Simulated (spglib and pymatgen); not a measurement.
Space group Pnma (No. 62); a = 7.6618 Å, b = 4.6633 Å, c = 8.2574 Å, α = 90.00°, β = 90.00°, γ = 90.00°

| atom | site | symmetry | x | y | z |
|---|---|---|---|---|---|
| Li | 4c | .m. | 0.1567 | 0.2500 | 0.0744 |
| Yb | 4c | .m. | 0.0071 | 0.2500 | 0.7066 |
| Sb | 4c | .m. | 0.2698 | 0.2500 | 0.4034 |

Problem. List all atoms of the conventional cell.

Solution. 12 atoms, in fractional coordinates:

| atom | x | y | z |
|---|---|---|---|
| Li | 0.1567 | 0.2500 | 0.0744 |
| Li | 0.3433 | 0.7500 | 0.5744 |
| Li | 0.6567 | 0.2500 | 0.4256 |
| Li | 0.8433 | 0.7500 | 0.9256 |
| Yb | 0.0071 | 0.2500 | 0.7066 |
| Yb | 0.4929 | 0.7500 | 0.2066 |
| Yb | 0.5071 | 0.2500 | 0.7934 |
| Yb | 0.9929 | 0.7500 | 0.2934 |
| Sb | 0.2302 | 0.7500 | 0.9034 |
| Sb | 0.2698 | 0.2500 | 0.4034 |
| Sb | 0.7302 | 0.7500 | 0.5966 |
| Sb | 0.7698 | 0.2500 | 0.0966 |

Structure: Materials Project mp-1095371, relaxed with DFT. Analysis: spglib and pymatgen, 0.01 Å.
